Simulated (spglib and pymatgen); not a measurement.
**Cs2LiErCl6 in Fm-3m**

Space group Fm-3m (No. 225); a = b = c = 10.5882 Å, α = β = γ = 90.00°

| atom | site | symmetry | x | y | z |
|---|---|---|---|---|---|
| Cs | 8c | -43m | 0.2500 | 0.2500 | 0.2500 |
| Li | 4b | m-3m | 0.5000 | 0.5000 | 0.5000 |
| Er | 4a | m-3m | 0.0000 | 0.0000 | 0.0000 |
| Cl | 24e | 4m.m | 0.0000 | 0.0000 | 0.2480 |

Task: List all atoms of the conventional cell.

Result: 40 atoms, in fractional coordinates:

```csv
atom,x,y,z
Cs,0.2500,0.2500,0.2500
Cs,0.2500,0.2500,0.7500
Cs,0.2500,0.7500,0.2500
Cs,0.2500,0.7500,0.7500
Cs,0.7500,0.2500,0.2500
Cs,0.7500,0.2500,0.7500
Cs,0.7500,0.7500,0.2500
Cs,0.7500,0.7500,0.7500
Li,0.0000,0.0000,0.5000
Li,0.0000,0.5000,0.0000
Li,0.5000,0.0000,0.0000
Li,0.5000,0.5000,0.5000
Er,0.0000,0.0000,0.0000
Er,0.0000,0.5000,0.5000
Er,0.5000,0.0000,0.5000
Er,0.5000,0.5000,0.0000
Cl,0.0000,0.0000,0.2480
Cl,0.0000,0.0000,0.7520
Cl,0.0000,0.2480,0.0000
Cl,0.0000,0.2520,0.5000
Cl,0.0000,0.5000,0.2520
Cl,0.0000,0.5000,0.7480
Cl,0.0000,0.7480,0.5000
Cl,0.0000,0.7520,0.0000
Cl,0.2480,0.0000,0.0000
Cl,0.2480,0.5000,0.5000
Cl,0.2520,0.0000,0.5000
Cl,0.2520,0.5000,0.0000
Cl,0.5000,0.0000,0.2520
Cl,0.5000,0.0000,0.7480
Cl,0.5000,0.2480,0.5000
Cl,0.5000,0.2520,0.0000
Cl,0.5000,0.5000,0.2480
Cl,0.5000,0.5000,0.7520
Cl,0.5000,0.7480,0.0000
Cl,0.5000,0.7520,0.5000
Cl,0.7480,0.0000,0.5000
Cl,0.7480,0.5000,0.0000
Cl,0.7520,0.0000,0.0000
Cl,0.7520,0.5000,0.5000
```

Coordinates from mp-1111446 of the Materials Project (computed, not measured). Analysis: spglib and pymatgen, 0.01 Å.
